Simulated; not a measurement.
AlF, SMILES `[F][Al]` (lower singlet) (charge 0, multiplicity 1). This singlet lies 3.28 eV below the relaxed triplet at the level composite: frozen-core CCSD(T) with HF/cc-pV5Z and the correlation energy extrapolated as X^-3 from cc-pVQZ and cc-pV5Z, plus CCSDT(Q) minus CCSD(T) in cc-pVTZ // B3LYP-D3(BJ)/def2-TZVP.

Level of theory: the program with frozen-core CCSD(T)/cc-pVTZ // B3LYP-D3(BJ)/def2-TZVP.

Input for the program:
```yaml
crystal:
  periodic: [false, false, false]
  atoms:
    - { symbol: F, position_ang: [0.835789, -0.000004, -0.000003] }
    - { symbol: Al, position_ang: [-0.835789, 0.000004, 0.000003] }
basis:
  gaussian: { orbitals: cc-pVTZ }
correlation:
  method: ccsd_t
```

Output:

```
Functional definition: HF
406 factors; integrals over basis functions are off by at most 1.2e-3 eV
mean field evaluation 1: about -9289.9674 eV, gradient 3.2e1 eV
mean field evaluation 2: about -9289.9756 eV, gradient 3.2e1 eV
mean field evaluation 4: about -9291.8652 eV, gradient 1.5e0 eV
mean field evaluation 8: about -9291.8786 eV, gradient 3.8e-5 eV
mean field evaluation 16: about -9291.8550 eV, gradient 1.5e0 eV
mean field -9291.87861789 eV, -341.4702409459 hartree, gradient 2.3e-6 eV, S^2 0.000000; 0 other end points of the search recorded, 0 dependent functions left out
6 core orbitals not correlated
reference -9291.87861789 eV, -341.4702409459 hartree; 5, 5 occupied and 53, 53 virtual orbitals, 406 factors
second order -8.45944033 eV of doubles, -0.00000000 eV of singles
cycle   1  -8.39544941 eV  change    6.4e-2 eV  update   8.3e-2
cycle   2  -8.63266814 eV  change   -2.4e-1 eV  update   3.2e-2
cycle   3  -8.71220384 eV  change   -8.0e-2 eV  update   1.8e-2
cycle   4  -8.69775393 eV  change    1.4e-2 eV  update   3.1e-3
cycle   5  -8.69637747 eV  change    1.4e-3 eV  update   1.2e-3
cycle   6  -8.69736224 eV  change   -9.8e-4 eV  update   3.5e-4
cycle   7  -8.69717331 eV  change    1.9e-4 eV  update   1.2e-4
cycle   8  -8.69711189 eV  change    6.1e-5 eV  update   3.4e-5
cycle   9  -8.69712683 eV  change   -1.5e-5 eV  update   1.2e-5
cycle  10  -8.69713103 eV  change   -4.2e-6 eV  update   4.2e-6
perturbative correction -0.25485399 eV, -0.0093657114 hartree
Total energy: -9300.83060291 eV, -341.7992203275 hartree
```
